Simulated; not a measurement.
**One base run on Cs2SnBr4 (P1, 7 atoms in the cell) and variants with one or two settings moved**

```yaml
crystal:
  lattice:
    - [-2.79384, 2.79384, 9.78786]
    - [2.79384, -2.79384, 9.78786]
    - [2.79384, 2.79384, -9.78786]
  atoms:
    - { symbol: Sn, position: [0.00415, 0.99955, 0.00312] }
    - { symbol: Cs, position: [0.35903, 0.35627, 0.99300] }
    - { symbol: Cs, position: [0.64281, 0.64048, 0.00413] }
    - { symbol: Br, position: [0.48735, 0.00135, 0.49184] }
    - { symbol: Br, position: [0.00307, 0.50305, 0.50364] }
    - { symbol: Br, position: [0.18675, 0.18010, 0.00455] }
    - { symbol: Br, position: [0.81684, 0.81921, 0.99971] }
```

Base run A: LDA (PW92), default PAW files made with PBE, self-consistent single point.

Its settings: basis.ecutwfc = 420 eV; kpoints.mp_grid.grid = 3 3 4; hamiltonian.xc = lda; hamiltonian.pseudopotentials = {kind: paw} (the program's default PAW files); scf.occupations.method = gaussian; scf.occupations.width = 0.1 eV.

The starting cell was generated: these elements placed on a structure prototype, without a prior relaxation; it need not be a known phase or ordering of this composition. Its atoms were displaced at random. The program's pressure includes its estimate of the finite-basis (Pulay) stress.

ΔF is the free energy per atom less that of run A. 

Run A gave: pressure (GPa) -1.60; largest force (eV/Å) 0.811; gap on the mesh (eV) 0.964; k-points 19; valence electrons 60.

Runs:
- B: scf.convergence.dr2_threshold: default (1e-07 eV) → 0.1 eV
- C: 2 x 1 x 1 supercell, mesh divided and rounded up; kpoints.mp_grid.grid: 3 3 4 → 2 3 4
- D: kpoints.mp_grid.shift: default → 0 0 0.5
- E: kpoints.mp_grid.grid: 3 3 4 → 6 6 8
- F: basis.precision: default → f64
- G: scf.mixing.algorithm: default (the program chose MSR1) → anderson; scf.mixing.ndim: default → 20

Q: What does run D change against A?

A: The free energy stays essentially unchanged (within 1 meV/atom), the pressure hardly changes (-1.60 to -1.61 GPa), the largest force stays at 0.811 eV/Å and the gap on the mesh goes from 0.964 to 1.178 eV.

```csv
run,ΔF (meV/atom),pressure (GPa),largest force (eV/Å),gap on the mesh (eV),k-points,valence electrons
A,0.00,-1.60,0.811,0.964,19,60
B,0.00,-1.60,0.811,0.964,19,60
C,3.8,-1.56,0.810,0.959,14,120
D,-0.05,-1.61,0.811,1.178,18,60
E,-0.32,-1.61,0.811,0.963,148,60
F,0.00,-1.60,0.811,0.964,19,60
G,0.00,-1.60,0.811,0.964,19,60
```

Keys are those of the program.
